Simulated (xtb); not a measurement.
Input for xtb: GFN2-xTB on NaH+, 2S+1 = 2, a spin state set in the input, which need not be the lowest, a point of a bond scan (R = 2.504 Å). Charge +1.

```
$ xtb mol.xyz --gfn 2 --sp --chrg 1 --uhf 1
2

H      0.00000000     0.00000000     0.00000000
Na     0.00000000     0.00000000     2.50418400
```

It printed:

```
[...]
           -------------------------------------------------
          |                Calculation Setup                |
           -------------------------------------------------



molecular fragmentation (1/2 indicates fragments):
12
# atoms in fragment 1/2:     1     1
 fragment masses (1/2) :        1.01       22.99
CMA distance (Bohr)    :   4.732
constraining FC (au)   :  0.0500

           -------------------------------------------------
          |                 G F N 2 - x T B                 |
           -------------------------------------------------

        Reference                      10.1021/acs.jctc.8b01176
      * Hamiltonian:
        H0-scaling (s, p, d)           1.850000    2.230000    2.230000
        zeta-weighting                 0.500000
      * Dispersion:
        s8                             2.700000
        a1                             0.520000
        a2                             5.000000
        s9                             5.000000
      * Repulsion:
        kExp                           1.500000    1.000000
        rExp                           1.000000
      * Coulomb:
        alpha                          2.000000
        third order                    shell-resolved
        anisotropic                    true
        a3                             3.000000
        a5                             4.000000
        cn-shift                       1.200000
        cn-exp                         4.000000
        max-rad                        5.000000


          ...................................................
          :                      SETUP                      :
          :.................................................:
          :  # basis functions                   5          :
          :  # atomic orbitals                   5          :
          :  # shells                            3          :
          :  # electrons                         1          :
          :  max. iterations                   250          :
          :  Hamiltonian                  GFN2-xTB          :
          :  restarted?                      false          :
          :  GBSA solvation                  false          :
          :  PC potential                    false          :
          :  electronic temp.          300.0000000     K    :
          :  accuracy                    1.0000000          :
          :  -> integral cutoff          0.2500000E+02      :
          :  -> integral neglect         0.1000000E-07      :
          :  -> SCF convergence          0.1000000E-05 Eh   :
          :  -> wf. convergence          0.1000000E-03 e    :
          :  Broyden damping             0.4000000          :
          :  net charge                          1          :
          :  unpaired electrons                  1          :
          ...................................................

 iter      E             dE          RMSdq      gap      omega  full diag
   1     -0.1716749 -0.171675E+00  0.199E+01    2.70       0.0  T
   2     -0.2338627 -0.621878E-01  0.125E+01    4.43       1.0  T
   3     -0.2348601 -0.997434E-03  0.465E+00    3.45       1.0  T
   4     -0.2351866 -0.326460E-03  0.121E+00    3.51       1.0  T
   5     -0.2354049 -0.218280E-03  0.580E-02    3.71       1.2  T
   6     -0.2354089 -0.402104E-05  0.822E-02    3.69       1.0  T
   7     -0.2354093 -0.363886E-06  0.557E-03    3.69      12.7  T
   8     -0.2354093  0.539500E-09  0.245E-03    3.69      28.8  T
   9     -0.2354093 -0.479227E-09  0.872E-04    3.69      81.1  T
  10     -0.2354093 -0.663267E-10  0.362E-06    3.69   19555.6  T

   *** convergence criteria satisfied after 10 iterations ***

         #    Occupation            Energy/Eh            Energy/eV
      -------------------------------------------------------------
         1        1.0000           -0.6355201             -17.2934 (HOMO)
         2                         -0.5000792             -13.6078 (LUMO)
         3                         -0.3112749              -8.4702
         4                         -0.3112749              -8.4702
         5                         -0.1827178              -4.9720
      -------------------------------------------------------------
                  HL-Gap            0.1354408 Eh            3.6855 eV
             Fermi-level                  NaN Eh               NaN eV

 SCC (total)                   0 d,  0 h,  0 min,  0.001 sec
 SCC setup                      ...        0 min,  0.000 sec ( 10.747%)
 Dispersion                     ...        0 min,  0.000 sec (  3.280%)
 classical contributions        ...        0 min,  0.000 sec (  1.536%)
 integral evaluation            ...        0 min,  0.000 sec (  6.257%)
 iterations                     ...        0 min,  0.001 sec ( 66.361%)
 molecular gradient             ...        0 min,  0.000 sec (  7.321%)
 printout                       ...        0 min,  0.000 sec (  3.813%)

         :::::::::::::::::::::::::::::::::::::::::::::::::::::
         ::                     SUMMARY                     ::
         :::::::::::::::::::::::::::::::::::::::::::::::::::::
         :: total energy              -0.235397937032 Eh    ::
         :: gradient norm              0.001298200654 Eh/a0 ::
         :: HOMO-LUMO gap              3.685533013799 eV    ::
         ::.................................................::
         :: SCC energy                -0.235409264732 Eh    ::
         :: -> isotropic ES            0.155752647294 Eh    ::
         :: -> anisotropic ES         -0.005246642296 Eh    ::
         :: -> anisotropic XC          0.001701932584 Eh    ::
         :: -> dispersion             -0.000336158042 Eh    ::
         :: repulsion energy           0.000011327700 Eh    ::
         :: add. restraining           0.000000000000 Eh    ::
         :: total charge               1.000000000000 e     ::
         :::::::::::::::::::::::::::::::::::::::::::::::::::::

           -------------------------------------------------
          |                Property Printout                |
           -------------------------------------------------

    * Orbital Energies and Occupations

         #    Occupation            Energy/Eh            Energy/eV
      -------------------------------------------------------------
         1        1.0000           -0.6355201             -17.2934 (HOMO)
         2                         -0.5000792             -13.6078 (LUMO)
         3                         -0.3112749              -8.4702
         4                         -0.3112749              -8.4702
         5                         -0.1827178              -4.9720
      -------------------------------------------------------------
                  HL-Gap            0.1354408 Eh            3.6855 eV
             Fermi-level                  NaN Eh               NaN eV

     #   Z          covCN         q      C6AA      α(0)
     1   1 H        0.133     0.237     2.299     2.770
     2  11 Na       0.133     0.763  1424.847   155.015

 Mol. C6AA /au·bohr⁶  :       1513.051455
 Mol. C8AA /au·bohr⁸  :     188836.573765
 Mol. α(0) /au        :        157.784775


Wiberg/Mayer (AO) data.
largest (>0.10) Wiberg bond orders for each atom

 ---------------------------------------------------------------------------
     #   Z sym  total        # sym  WBO       # sym  WBO       # sym  WBO
 ---------------------------------------------------------------------------
     1   1 H    0.362 --     2 Na   0.362
     2  11 Na   0.362 --     1 H    0.362
 ---------------------------------------------------------------------------

Topologies differ in total number of bonds
Writing topology from bond orders to xtbtopo.mol

molecular dipole:
                 x           y           z       tot (Debye)
Note: The following floating-point exceptions are signalling: IEEE_INVALID_FLAG IEEE_DENORMAL
normal termination of xtb
 q only:        0.000       0.000       3.611
   full:       -0.000      -0.000       4.289      10.902
molecular quadrupole (traceless):
                xx          xy          yy          xz          yz          zz
 q only:       -8.544       0.000      -8.544       0.000       0.000      17.088
  q+dip:      -11.959       0.000     -11.959      -0.000      -0.000      23.918
   full:      -10.800       0.000     -10.800      -0.000      -0.000      21.601


           -------------------------------------------------
          | TOTAL ENERGY               -0.235397937032 Eh   |
          | GRADIENT NORM               0.001298200654 Eh/α |
          | HOMO-LUMO GAP               3.685533013799 eV   |
           -------------------------------------------------

------------------------------------------------------------------------
------------------------------------------------------------------------
 total:
 SCF:
```

The run finished.

Cost: roughly 0.04 core-seconds.
